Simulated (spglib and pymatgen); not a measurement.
# Na2Zn(SnS3)2: a form to analyse

```
CELL_PARAMETERS angstrom
      0.00000    11.99652     3.71111
      6.59180     0.00000     3.71111
      6.59180    11.99652     0.00000
ATOMIC_POSITIONS crystal
  Na 0.54945 0.30517 0.85573
  Na 0.30517 0.54945 0.28965
  Na 0.96035 0.39427 0.94483
  Na 0.39427 0.96035 0.70055
  Zn 0.91608 0.91608 0.58392
  Zn 0.66608 0.66608 0.33392
  Sn 0.92579 0.95023 0.29703
  Sn 0.95023 0.92579 0.82695
  Sn 0.42305 0.95297 0.29977
  Sn 0.95297 0.42305 0.32421
  S  0.69375 0.77523 0.64941
  S  0.77523 0.69375 0.88161
  S  0.36839 0.60059 0.47477
  S  0.60059 0.36839 0.55625
  S  0.16491 0.32737 0.06359
  S  0.32737 0.16491 0.44413
  S  0.80587 0.18641 0.92263
  S  0.18641 0.80587 0.08509
  S  0.72012 0.97834 0.31262
  S  0.97834 0.72012 0.98892
  S  0.26108 0.93738 0.27166
  S  0.93738 0.26108 0.52988
```

Question: Give the reciprocal lattice vectors (with 2π) and the volume of the Brillouin zone.

Answer: rows in 1/Å:
```
-0.4766   0.2619   0.8465
 0.4766  -0.2619   0.8465
 0.4766   0.2619  -0.8465
```

Zone volume 0.4226 Å⁻³.

Question: Reduce the Γ-centred 6×6×6 Monkhorst–Pack mesh by symmetry and time reversal: how many points are left?

Answer: 46 of 216.

Structure: Materials Project mp-1190487, relaxed with DFT. (spglib and pymatgen; tolerance 0.01 Å.)
